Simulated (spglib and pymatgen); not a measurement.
## Mn3Pt structure problem

This cell was written in a non-standard basis with a shifted origin.

```
CELL_PARAMETERS angstrom
      2.61470     4.52878     0.00000
     -2.61470     4.52878     4.05071
      0.00000     0.00000     4.05071
ATOMIC_POSITIONS crystal
  Mn 0.68923 0.71523 0.23449
  Mn 0.23590 0.16855 0.78116
  Mn 0.38701 0.31966 0.13005
  Mn 0.38701 0.86633 0.58338
  Mn 0.84034 0.86633 0.58338
  Mn 0.68923 0.16855 0.78116
  Pt 0.87146 0.35078 0.09894
  Pt 0.20479 0.68411 0.26560
```

Question: Determine the space group and list the independent atoms.

Answer: Hexagonal, point group 6/mmm, Pearson symbol hP8; the primitive cell holds 8 atoms. Sites, in one of the equivalent choices of origin:

Space group P6₃/mmc (No. 194); a = 5.2294 Å, b = 5.2294 Å, c = 4.0507 Å, α = 90.00°, β = 90.00°, γ = 120.00°

```tsv
atom	site	symmetry	x	y	z
Mn	6h	mm2	0.1511	0.3022	0.2500
Pt	2d	-6m2	0.6667	0.3333	0.2500
```

Structure: Materials Project mp-1185931, relaxed with DFT. By spglib and pymatgen, symprec 0.01 Å.
